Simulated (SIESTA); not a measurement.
SIESTA 5.4.2, DFT, PBE, numerical atomic orbitals DZP, PseudoDojo PBE standard norm-conserving (rewritten from UPF to PSML): MgPb2WO6, supercell, atoms displaced (from the phase in space group 225, mp-20056) (O6MgWPb2), 10 atoms, spin-polarised from a ferromagnetic start (2 μB on W), ending non-magnetic. Basis and mesh were picked for this test and aren't claimed converged.

```json
{
  "cell": "5.72, 5.72, 5.72 Å; 60, 60, 60°",
  "distance_to_the_nearest_atom": "1.94 to 2.80 Å",
  "task": "scf",
  "k mesh": "4×4×4",
  "PAO.BasisSize": "DZP",
  "PAO.EnergyShift": "0.01 Ry",
  "MeshCutoff": "300 Ry",
  "ElectronicTemperature": "300 K",
  "MaxSCFIterations": "200",
  "SCF.DM.Tolerance": "0.0001",
  "spin": "polarized",
  "Diag.ParallelOverK": "true",
  "SolutionMethod": "diagon (default)",
  "Diag.Algorithm": "Divide-and-Conquer (default)",
  "SCF.H.Tolerance": "0.001 eV (default)",
  "k-points (for each spin)": "44",
  "basis_orbitals": "142",
  "electrons": "88",
  "real_space_mesh": "50×50×50"
}
```

Settings of this run: SCF.Mixer.Method = Pulay, SCF.Mixer.Weight = 0.02, SCF.Mixer.History = 6, SCF.Mix = Hamiltonian, SCF.Mix.Spin = all, SCF.Mixer.Variant = stable; 2 ranks.

| iteration | FreeEng (eV) | dDmax | dHmax (eV) |
|---|---|---|---|
| 1 | -10153.759395 | 0.903660 | 23.815022 |
| 2 | -10156.916371 | 0.008486 | 22.563323 |
| 3 | -10179.204985 | 0.186974 | 8.387098 |
| 4 | -10181.788539 | 0.021493 | 4.373913 |
| 5 | -10182.602748 | 0.014863 | 3.269018 |
| 6 | -10182.320950 | 0.057684 | 4.715144 |
| 7 | -10182.920370 | 0.011474 | 2.660387 |
| 8 | -10183.124396 | 0.008711 | 0.945788 |
| 9 | -10183.149702 | 0.002387 | 0.550175 |
| 10 | -10183.160399 | 0.004767 | 0.322503 |
| 11 | -10183.155048 | 0.001278 | 0.533687 |
| 12 | -10183.161168 | 0.005550 | 0.330670 |
| 13 | -10183.164921 | 0.001599 | 0.028978 |
| 14 | -10183.164965 | 0.000126 | 0.026672 |
| 15 | -10183.165070 | 0.000336 | 0.024572 |
| 16 | -10183.165084 | 0.000043 | 0.022333 |
| 17 | -10183.165243 | 0.000538 | 0.015658 |
| 18 | -10183.165313 | 0.000393 | 0.024841 |
| 19 | -10183.165323 | 0.000070 | 0.025731 |
| 20 | -10183.165357 | 0.000278 | 0.010391 |
| 21 | -10183.165361 | 0.000075 | 0.006577 |
| 22 | -10183.165361 | 0.000006 | 0.006528 |
| 23 | -10183.165364 | 0.000069 | 0.005766 |
| 24 | -10183.165365 | 0.000033 | 0.005390 |
| 25 | -10183.165367 | 0.000080 | 0.002316 |
| 26 | -10183.165367 | 0.000004 | 0.002257 |
| 27 | -10183.165368 | 0.000029 | 0.001481 |
| 28 | -10183.165368 | 0.000008 | 0.001505 |
| 29 | -10183.165368 | 0.000038 | 0.001102 |
| 30 | -10183.165368 | 0.000002 | 0.001087 |
| 31 | -10183.165369 | 0.000018 | 0.000783 |

It converged after 31 SCF iterations.

Question: The cycle is slow. Which setting should be changed?

Answer: One answer among several that fit: SCF.Mixer.Weight = 0.35 (12 SCF iterations) or SCF.Mixer.Weight = 0.25 (13 SCF iterations) or SCF.Mixer.Weight = 0.5 (14 SCF iterations), all else kept. The other changes of this size gave: SCF.Mixer.Weight = 0.15 (16); SCF.Mixer.Weight = 0.05 (20). The first change moves the result by: energy under 0.001 meV/atom, forces (largest component) 0.19 meV/Å, pressure under 0.001 GPa, site moments under 0.001 μB. Counts are of single runs.
